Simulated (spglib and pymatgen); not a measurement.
## Ti3Zn: one structure

Space group I4/mmm (No. 139); a = 3.927 Å, b = 3.927 Å, c = 8.383 Å, α = 90.00°, β = 90.00°, γ = 90.00°

| atom | site | symmetry | x | y | z |
|---|---|---|---|---|---|
| Ti | 4d | -4m2 | 0.0000 | 0.5000 | 0.2500 |
| Ti | 2b | 4/mmm | 0.0000 | 0.0000 | 0.5000 |
| Zn | 2a | 4/mmm | 0.0000 | 0.0000 | 0.0000 |

Problem. List the spots of the zero-order Laue zone for the beam along [1 -1 0].

Solution. one of each Friedel pair, out to 0.95 1/Å (kinematic intensities, thin crystal, no double diffraction; above 0.5 % of the strongest):

```csv
hkl,g (1/Å),d (Å),I (%)
112,0.432,2.315,100
1 1 -2,0.432,2.315,100
004,0.477,2.096,83
220,0.720,1.388,35
116,0.801,1.248,27
1 1 -6,0.801,1.248,27
224,0.864,1.157,23
2 2 -4,0.864,1.157,23
008,0.954,1.048,18
```

Coordinates from mp-1187474 of the Materials Project (computed, not measured). Worked out with spglib and pymatgen to 0.01 Å.
